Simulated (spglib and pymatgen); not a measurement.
## TiCd in P4/nmm

Space group P4/nmm, origin choice 1 (No. 129); a = 2.888 Å, b = 2.888 Å, c = 9.014 Å, α = 90.00°, β = 90.00°, γ = 90.00°

| atom | site | symmetry | x | y | z |
|---|---|---|---|---|---|
| Ti | 2c | 4mm | 0.0000 | 0.5000 | 0.3913 |
| Cd | 2c | 4mm | 0.5000 | 0.0000 | 0.1333 |

In a 2×2×2 supercell of the conventional cell, repeated periodically, the Ti atom at (0.0000, 0.5000, 0.3913) of the first cell is removed; no atom relaxes.

**Question.** Which space group has the crystal after this change?

**Answer.** Tetragonal, point group 4mm (order 8, from 16), Pearson symbol tP31. (No energy is implied.) Sites in one of the equivalent settings:

Space group P4mm (No. 99); a = 5.7762 Å, b = 5.7762 Å, c = 18.0284 Å, α = 90.00°, β = 90.00°, γ = 90.00°

```csv
atom,site,symmetry,x,y,z
Ti,1a,4mm,0.0000,0.0000,0.6956
Ti,2c,2mm.,0.0000,0.5000,0.1956
Ti,2c,2mm.,0.0000,0.5000,0.6956
Ti,1b,4mm,0.5000,0.5000,0.1956
Ti,1b,4mm,0.5000,0.5000,0.6956
Ti,4d,..m,0.2500,0.2500,0.3044
Ti,4d,..m,0.2500,0.2500,0.8044
Cd,1a,4mm,0.0000,0.0000,0.4333
Cd,1a,4mm,0.0000,0.0000,0.9333
Cd,2c,2mm.,0.0000,0.5000,0.4333
Cd,2c,2mm.,0.0000,0.5000,0.9333
Cd,1b,4mm,0.5000,0.5000,0.4333
Cd,1b,4mm,0.5000,0.5000,0.9333
Cd,4d,..m,0.2500,0.2500,0.0667
Cd,4d,..m,0.2500,0.2500,0.5667
```

The structure is the DFT-relaxed one (GGA, GGA+U or r2SCAN) of Materials Project entry mp-30500. Analysis: spglib and pymatgen, 0.01 Å.
